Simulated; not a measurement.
**Refining one setting for BN (F-43m, 2 atoms in the cell)**

```
BN
1.0
    0.00000     1.84854     1.84854
    1.84854     0.00000     1.84854
    1.84854     1.84854     0.00000
B N
1 1
Direct
  0.00000   0.00000   0.00000
  0.75000   0.75000   0.75000
```

Level of theory: PBEsol, PAW files made with PBE (plane waves).

The starting cell comes from a database of computed structures (which also holds hypothetical and non-ambient phases and stackings), without a prior relaxation at this level. Its lattice was rescaled by a random factor within 2.5 % of one. In the base run, with a pressure of about -25 GPa the cell is away from its equilibrium volume at this level. The program's pressure includes its estimate of the finite-basis (Pulay) stress.

Held fixed: kpoints.mp_grid.grid = 8 8 8; hamiltonian.xc = pbesol; hamiltonian.pseudopotentials = {kind: paw} (the program's default PAW files); scf.occupations.method = fixed.

ΔF is the free energy per atom less that of the last row (840 eV).

The first pressure column holds the program's estimate of the finite-basis (Pulay) stress, which hides part of the cutoff error; the other is without it.

| basis.ecutwfc | ΔF (meV/atom) | pressure (GPa) | gap on the mesh (eV) | pressure at a fixed set of plane waves (GPa) | plane waves | iterations |
|---|---|---|---|---|---|---|
| 170 eV | 3581.7 | 10.23 | 3.453 | -214.44 | 59 | 6 |
| 210 eV | 1323.7 | 3.81 | 3.743 | -126.27 | 89 | 7 |
| 250 eV | 430.0 | -20.12 | 4.166 | -70.38 | 113 | 7 |
| 295 eV | … | -26.28 | 4.152 | -43.03 | 137 | 7 |
| 335 eV | 41.8 | -26.16 | 4.207 | -32.98 | 169 | 7 |
| 380 eV | … | -25.50 | 4.200 | -27.82 | 181 | 7 |
| 420 eV | 2.3 | -25.30 | 4.210 | -25.92 | 259 | 7 |
| 485 eV | 0.60 | -25.30 | 4.209 | -25.31 | 331 | 7 |
| 545 eV | 0.50 | -25.30 | 4.209 | -25.33 | 339 | 7 |
| 630 eV | 0.22 | -25.32 | 4.209 | -25.34 | 459 | 7 |
| 735 eV | 0.12 | -25.33 | 4.209 | -25.34 | 537 | 7 |
| 840 eV | 0.00 | -25.34 | 4.209 | -25.36 | 725 | 7 |

Q: What belongs in the gaps?

A: 
- 295 eV, ΔF (meV/atom): 123.7
- 380 eV, ΔF (meV/atom): 10.5

Keys are those of the program.
